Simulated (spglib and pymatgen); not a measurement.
## Ce₂Ti₂SiO₉: one structure

```yaml
crystal:
  lattice:
    - [8.50304, -2.89627, 0.00000]
    - [8.50304, 2.89627, 0.00000]
    - [-2.78486, 0.00000, 7.17852]
  atoms:
    - { symbol: Ce, position: [0.10450, 0.10450, 0.69460] }
    - { symbol: Ce, position: [0.89550, 0.89550, 0.30540] }
    - { symbol: Ce, position: [0.21190, 0.21190, 0.31480] }
    - { symbol: Ce, position: [0.78810, 0.78810, 0.68520] }
    - { symbol: Ti, position: [0.41860, 0.41860, 0.55180] }
    - { symbol: Ti, position: [0.58140, 0.58140, 0.44820] }
    - { symbol: Ti, position: [0.76020, 0.23980, 0.00000] }
    - { symbol: Ti, position: [0.23980, 0.76020, 0.00000] }
    - { symbol: Si, position: [0.33570, 0.33570, 0.01740] }
    - { symbol: Si, position: [0.66430, 0.66430, 0.98260] }
    - { symbol: O, position: [0.52820, 0.52820, 0.19060] }
    - { symbol: O, position: [0.47180, 0.47180, 0.80940] }
    - { symbol: O, position: [0.58000, 0.09340, 0.51600] }
    - { symbol: O, position: [0.42000, 0.90660, 0.48400] }
    - { symbol: O, position: [0.90660, 0.42000, 0.48400] }
    - { symbol: O, position: [0.09340, 0.58000, 0.51600] }
    - { symbol: O, position: [0.65690, 0.65690, 0.76490] }
    - { symbol: O, position: [0.34310, 0.34310, 0.23510] }
    - { symbol: O, position: [0.97700, 0.97700, 0.81590] }
    - { symbol: O, position: [0.02300, 0.02300, 0.18410] }
    - { symbol: O, position: [0.13560, 0.62500, 0.98420] }
    - { symbol: O, position: [0.86440, 0.37500, 0.01580] }
    - { symbol: O, position: [0.37500, 0.86440, 0.01580] }
    - { symbol: O, position: [0.62500, 0.13560, 0.98420] }
    - { symbol: O, position: [0.72800, 0.27200, 0.50000] }
    - { symbol: O, position: [0.27200, 0.72800, 0.50000] }
    - { symbol: O, position: [0.24110, 0.24110, 0.86350] }
    - { symbol: O, position: [0.75890, 0.75890, 0.13650] }
```

### Question
Give it as an XYZ file.

### Answer

```xyz
28
Lattice="8.5030 -2.8963 0.0000 8.5030 2.8963 0.0000 -2.7849 0.0000 7.1785" Properties=species:S:1:pos:R:3 pbc="T T T"
Ce    -0.1572     0.0000     4.9862
Ce    14.3784     0.0000     2.1923
Ce     2.7269     0.0000     2.2598
Ce    11.4943     0.0000     4.9187
Ti     5.5821     0.0000     3.9611
Ti     8.6392     0.0000     3.2174
Ti     8.5030    -1.5072     0.0000
Ti     8.5030     1.5072     0.0000
Si     5.6605     0.0000     0.1249
Si     8.5607     0.0000     7.0536
O      8.4518     0.0000     1.3682
O      5.7694     0.0000     5.8103
O      4.2890    -1.4093     3.7041
O      9.9323     1.4093     3.4744
O      9.9323    -1.4093     3.4744
O      4.2890     1.4093     3.7041
O      9.0412     0.0000     5.4909
O      5.1801     0.0000     1.6877
O     14.3428     0.0000     5.8570
O     -0.1216     0.0000     1.3216
O      3.7266     1.4174     7.0651
O     10.4947    -1.4174     0.1134
O     10.4947     1.4174     0.1134
O      3.7266    -1.4174     7.0651
O      7.1106    -1.3207     3.5893
O      7.1106     1.3207     3.5893
O      1.6954     0.0000     6.1987
O     12.5258     0.0000     0.9799
```

Coordinates from mp-560000 of the Materials Project (computed, not measured). By spglib and pymatgen, symprec 0.01 Å.
